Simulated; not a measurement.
Input (CCSD(T)/aug-cc-pVDZ):

Input for the program:
```yaml
crystal:
  periodic: [false, false, false]
  atoms:
    - {symbol: N, position_ang: [-0.00000000, -0.00000000, -1.84027993]}
    - {symbol: C, position_ang: [-0.00000000, -0.00000000, -0.68801003]}
    - {symbol: C, position_ang: [0.00000000, 0.00000000, 0.68801003]}
    - {symbol: N, position_ang: [0.00000000, 0.00000000, 1.84027993]}
basis:
  gaussian:
    orbitals: aug-cc-pVDZ
magnetization: {spin_polarized: false}
correlation: {method: ccsd_t, electrons: outside_noble_gas}
output: {forces: true}
```

End of the output:

```
cycle   6  -15.65301276 eV  change   -9.9e-4 eV  update   5.5e-4
cycle   7  -15.65277074 eV  change    2.4e-4 eV  update   2.1e-4
cycle   8  -15.65284849 eV  change   -7.8e-5 eV  update   7.3e-5
cycle   9  -15.65282763 eV  change    2.1e-5 eV  update   2.7e-5
cycle  10  -15.65279946 eV  change    2.8e-5 eV  update   9.2e-6
cycle  11  -15.65279816 eV  change    1.3e-6 eV  update   3.3e-6
coupled cluster: 0.35 GiB planned
perturbative correction -0.79874562 eV, -0.0293533603 hartree
the calculation of the forces begins
Total energy: -5039.97680592 eV, -185.2157313984 hartree
Atom 0 at    -0.000000    -0.000000    -1.840280 Å, force    -0.000000    -0.000000    -3.304030 eV/Å
Atom 1 at    -0.000000    -0.000000    -0.688010 Å, force     0.000000    -0.000000     1.797724 eV/Å
Atom 2 at     0.000000     0.000000     0.688010 Å, force    -0.000000     0.000000    -1.797724 eV/Å
Atom 3 at     0.000000     0.000000     1.840280 Å, force     0.000000    -0.000000     3.304030 eV/Å
Dipole moment:    -0.000000     0.000000     0.000000 e Å
```
